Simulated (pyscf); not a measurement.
Single points on ωB97X-D3(BJ)/def2-SVP structures (PySCF, gas phase). MP2 and CC: frozen core, UHF for open shells. ΔMP2 is the change of the MP2 total energy from the triple- to the quadruple-zeta basis.

Question: For :HSi–SiH₃ (SMILES [SiH][SiH3]) [singlet] → H₂Si=SiH₂ (SMILES [SiH2]=[SiH2]), a hydrogen shift (singlet surface; H–Si broken, H–Si formed), PBE/def2-TZVP gives ΔE‡ = 1.7 kcal/mol and ΔE = -8.8 kcal/mol (zero: the reactant's lowest minimum found). In which direction and how far do B3LYP-D3(BJ)/def2-TZVP, M06-2X/def2-TZVP, CCSD(T)/def2-TZVPP + ΔMP2(QZVPP) move these?

Answer: B3LYP-D3(BJ): ΔE‡ = 6.6 kcal/mol, ΔE = -6.1 kcal/mol; M06-2X: ΔE‡ = 7.5 kcal/mol, ΔE = -4.6 kcal/mol; CCSD(T): ΔE‡ = 8.5 kcal/mol, ΔE = -6.4 kcal/mol. PBE's barrier lies under all of them, by 4.9 to 6.8 kcal/mol. Its reaction energy lies under all of them, by 2.3 to 4.2 kcal/mol. This is the saddle that the search found; another between the same sides may lie lower. The CCSD(T) − MP2 part came from the unnamed code, without density fitting, on the same reference.
